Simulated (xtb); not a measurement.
C3H12BN, charge -1, doublet, at the geometry of the source list (a state made from the parent by changing its charge; the spin is typed, not shown lowest); GFN2-xTB (xtb).

Input for xtb:
```
$ xtb mol.xyz --gfn 2 --chrg -1 --uhf 1 --json

# file mol.xyz
17

B      0.73750000     1.03520000     0.98470000
H      1.90450000     0.92400000     0.77220000
H      0.32390000     2.11630000     0.70250000
H      0.44290000     0.70950000     2.09220000
C      0.28370000     0.31700000    -1.41040000
N     -0.02000000    -0.02810000    -0.02680000
C     -1.46080000     0.04080000     0.18640000
C      0.44840000    -1.38070000     0.25100000
H     -0.19710000    -0.37960000    -2.10670000
H      1.36090000     0.29130000    -1.56150000
H     -0.06310000     1.32760000    -1.61550000
H     -1.68590000    -0.21350000     1.22000000
H     -1.99290000    -0.64740000    -0.48030000
H     -1.80510000     1.05680000     0.00480000
H     -0.04610000    -2.11190000    -0.39860000
H      1.52390000    -1.43000000     0.09490000
H      0.24530000    -1.62730000     1.29110000
```

Output, abridged:

```
   ID    Z sym.   atoms
    1    5 B      1
    2    1 H      2-4, 9-17
    3    6 C      5, 7, 8
    4    7 N      6

           -------------------------------------------------
          |                Calculation Setup                |
           -------------------------------------------------

           -------------------------------------------------
          |                 G F N 2 - x T B                 |
           -------------------------------------------------

          ...................................................
          :                      SETUP                      :
          :.................................................:
          :  # basis functions                  32          :
          :  # atomic orbitals                  32          :
          :  # shells                           22          :
          :  # electrons                        33          :
          :  max. iterations                   250          :
          :  Hamiltonian                  GFN2-xTB          :
          :  restarted?                      false          :
          :  GBSA solvation                  false          :
          :  PC potential                    false          :
          :  electronic temp.          300.0000000     K    :
          :  accuracy                    1.0000000          :
          :  -> integral cutoff          0.2500000E+02      :
          :  -> integral neglect         0.1000000E-07      :
          :  -> SCF convergence          0.1000000E-05 Eh   :
          :  -> wf. convergence          0.1000000E-03 e    :
          :  Broyden damping             0.4000000          :
          :  net charge                         -1          :
          :  unpaired electrons                  1          :
          ...................................................

 iter      E             dE          RMSdq      gap      omega  full diag
   1    -16.5873490 -0.165873E+02  0.609E+00    1.33       0.0  T
   2    -16.7663010 -0.178952E+00  0.413E+00    1.56       1.0  T
   3    -16.7667229 -0.421953E-03  0.234E+00    1.56       1.0  T
   4    -16.7888152 -0.220922E-01  0.125E+00    1.40       1.0  T
   5    -16.8139777 -0.251625E-01  0.311E-01    1.55       1.0  T
   6    -16.8141300 -0.152296E-03  0.556E-02    1.51       1.0  T
   7    -16.8141403 -0.102575E-04  0.184E-02    1.52       1.3  T
   8    -16.8141403 -0.708082E-07  0.687E-03    1.51       3.5  T
[...]
         :: total energy             -16.598163558989 Eh    ::
[...]
 Mol. α(0) /au        :         79.912639

Wiberg/Mayer (AO) data.
largest (>0.10) Wiberg bond orders for each atom

 ---------------------------------------------------------------------------
     #   Z sym  total        # sym  WBO       # sym  WBO       # sym  WBO
 ---------------------------------------------------------------------------
     1   5 B    3.575 --     4 H    0.912     2 H    0.912     3 H    0.912
                             6 N    0.649
     2   1 H    0.925 --     1 B    0.912
     3   1 H    0.925 --     1 B    0.912
     4   1 H    0.925 --     1 B    0.912
     5   6 C    3.979 --    11 H    0.986    10 H    0.986     9 H    0.977
                             6 N    0.868
     6   7 N    3.275 --     5 C    0.868     7 C    0.867     8 C    0.867
                             1 B    0.649
     7   6 C    3.979 --    12 H    0.986    14 H    0.986    13 H    0.977
                             6 N    0.867
     8   6 C    3.979 --    16 H    0.986    17 H    0.986    15 H    0.977
                             6 N    0.867
     9   1 H    0.999 --     5 C    0.977
    10   1 H    1.000 --     5 C    0.986
    11   1 H    1.000 --     5 C    0.986
    12   1 H    1.000 --     7 C    0.986
    13   1 H    0.999 --     7 C    0.977
    14   1 H    1.000 --     7 C    0.986
    15   1 H    0.999 --     8 C    0.977
    16   1 H    1.000 --     8 C    0.986
    17   1 H    1.000 --     8 C    0.986
 ---------------------------------------------------------------------------

Topologies differ in total number of bonds
Writing topology from bond orders to xtbtopo.mol

molecular dipole:
                 x           y           z       tot (Debye)
 q only:       -0.894      -1.254      -1.194
   full:       -1.052      -1.476      -1.405       5.830
molecular quadrupole (traceless):
                xx          xy          yy          xz          yz          zz
 q only:        1.402      -3.370      -0.928      -3.206      -4.501      -0.474
  q+dip:        1.584      -3.808      -1.049      -3.624      -5.087      -0.535
   full:        1.536      -3.692      -1.017      -3.513      -4.931      -0.519

           -------------------------------------------------
          | TOTAL ENERGY              -16.598163558989 Eh   |
          | GRADIENT NORM               0.309084854646 Eh/α |
          | HOMO-LUMO GAP               1.514843551809 eV   |
           -------------------------------------------------

normal termination of xtb
```
